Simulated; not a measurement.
Input for the program: R-RI-MP2/cc-pVQZ on C3H3NO (SMILES c1cocn1). Files ending in .json are basis or fitting sets from the Basis Set Exchange.

Input for the program:
```yaml
crystal:
  periodic: [false, false, false]
  atoms:
    - {symbol: C, position_ang: [-0.90711051, -0.41620877, 0.23990181]}
    - {symbol: C, position_ang: [-0.58269665, 0.79363440, -0.26384587]}
    - {symbol: O, position_ang: [0.77902199, 0.84096711, -0.39650476]}
    - {symbol: C, position_ang: [1.20155765, -0.36884230, 0.04468974]}
    - {symbol: N, position_ang: [0.25590720, -1.15256147, 0.43260245]}
    - {symbol: H, position_ang: [-1.87846125, -0.81372739, 0.47782648]}
    - {symbol: H, position_ang: [-1.13096513, 1.66783406, -0.56230797]}
    - {symbol: H, position_ang: [2.26274672, -0.55109566, 0.02763813]}
basis:
  gaussian:
    orbitals: cc-pVQZ
    fitting: {mean_field: def2-universal-JKFIT, correlation: cc-pVQZ-RIFIT.json}
magnetization: {spin_polarized: false}
correlation: {method: mp2, electrons: outside_noble_gas}
scf: {lower_state_search: off}
```

It printed:

```
WARN dft: RAYON_NUM_THREADS=1 ignored (pool sized by the plan → 1); use --threads N
Functional definition: HF
these checks for a lower state are left out or cut short: stability, starts, cluster_reference, orbital_swaps, neighbouring_geometries, increment
integrals: 0.49 GiB planned
433 factors; integrals over basis functions are off by at most 3.4e0 eV
mean field: 0.76 GiB planned
mean field evaluation 1: about -6656.6482 eV, gradient 3.4e1 eV
mean field evaluation 2: about -6658.9328 eV, gradient 1.8e1 eV
mean field evaluation 4: about -6659.6045 eV, gradient 1.8e0 eV
mean field evaluation 8: about -6659.6120 eV, gradient 1.4e-6 eV
mean field -6659.61195754 eV, -244.7362253923 hartree, gradient 1.4e-6 eV, S^2 0.000000; 0 other end points of the search recorded, 0 dependent functions left out
5 core orbitals not correlated
825 factors; their error is unknown
reference -6659.61195754 eV, -244.7362253923 hartree; 13, 13 occupied and 347, 347 virtual orbitals, 825 factors
second order -26.20407795 eV of doubles, -0.00000000 eV of singles
Total energy: -6685.81603549 eV, -245.6992074952 hartree
Checks for a lower state left out: stability, starts, cluster_reference, orbital_swaps, neighbouring_geometries, increment
```

Self-consistency was reached.

Cost: very roughly 5 core-seconds.
